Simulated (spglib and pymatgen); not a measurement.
Input:

```yaml
crystal:
  lattice:
    - [5.86400, 0.00000, 0.00000]
    - [0.00432, 6.03807, 0.00000]
    - [0.02802, 0.00483, 8.41763]
  atoms:
    - { symbol: Sr, position: [0.51070, 0.54980, 0.25010] }
    - { symbol: Sr, position: [0.48930, 0.45020, 0.74990] }
    - { symbol: Ca, position: [0.98590, 0.04880, 0.24850] }
    - { symbol: Ca, position: [0.01410, 0.95120, 0.75150] }
    - { symbol: Y, position: [0.50000, 0.00000, 0.00000] }
    - { symbol: Y, position: [0.00000, 0.50000, 0.50000] }
    - { symbol: Bi, position: [0.00000, 0.50000, 0.00000] }
    - { symbol: Bi, position: [0.50000, 0.00000, 0.50000] }
    - { symbol: O, position: [0.18610, 0.20390, 0.93730] }
    - { symbol: O, position: [0.81390, 0.79610, 0.06270] }
    - { symbol: O, position: [0.30970, 0.70760, 0.55400] }
    - { symbol: O, position: [0.69030, 0.29240, 0.44600] }
    - { symbol: O, position: [0.29420, 0.69600, 0.94980] }
    - { symbol: O, position: [0.70580, 0.30400, 0.05020] }
    - { symbol: O, position: [0.20460, 0.19160, 0.56350] }
    - { symbol: O, position: [0.79540, 0.80840, 0.43650] }
    - { symbol: O, position: [0.38070, 0.96630, 0.25820] }
    - { symbol: O, position: [0.61930, 0.03370, 0.74180] }
    - { symbol: O, position: [0.09820, 0.44160, 0.24230] }
    - { symbol: O, position: [0.90180, 0.55840, 0.75770] }
```

Problem. What is the symmetry of this crystal? Give space group, standard cell and sites.

Solution. Triclinic, point group -1, Pearson symbol aP20; the primitive cell holds 20 atoms. Sites, in one of the equivalent choices of origin:

Space group P-1 (No. 2); a = 5.864 Å, b = 6.038 Å, c = 8.418 Å, α = 89.97°, β = 89.81°, γ = 89.96°

| atom | site | symmetry | x | y | z |
|---|---|---|---|---|---|
| Sr | 2i | 1 | 0.5107 | 0.5498 | 0.2501 |
| Ca | 2i | 1 | 0.9859 | 0.0488 | 0.2485 |
| Y | 1d | -1 | 0.5000 | 0.0000 | 0.0000 |
| Y | 1g | -1 | 0.0000 | 0.5000 | 0.5000 |
| Bi | 1c | -1 | 0.0000 | 0.5000 | 0.0000 |
| Bi | 1f | -1 | 0.5000 | 0.0000 | 0.5000 |
| O | 2i | 1 | 0.1861 | 0.2039 | 0.9373 |
| O | 2i | 1 | 0.6903 | 0.2924 | 0.4460 |
| O | 2i | 1 | 0.7058 | 0.3040 | 0.0502 |
| O | 2i | 1 | 0.2046 | 0.1916 | 0.5635 |
| O | 2i | 1 | 0.6193 | 0.0337 | 0.7418 |
| O | 2i | 1 | 0.0982 | 0.4416 | 0.2423 |

Coordinates from mp-1521109 of the Materials Project (computed, not measured). By spglib and pymatgen, symprec 0.01 Å.
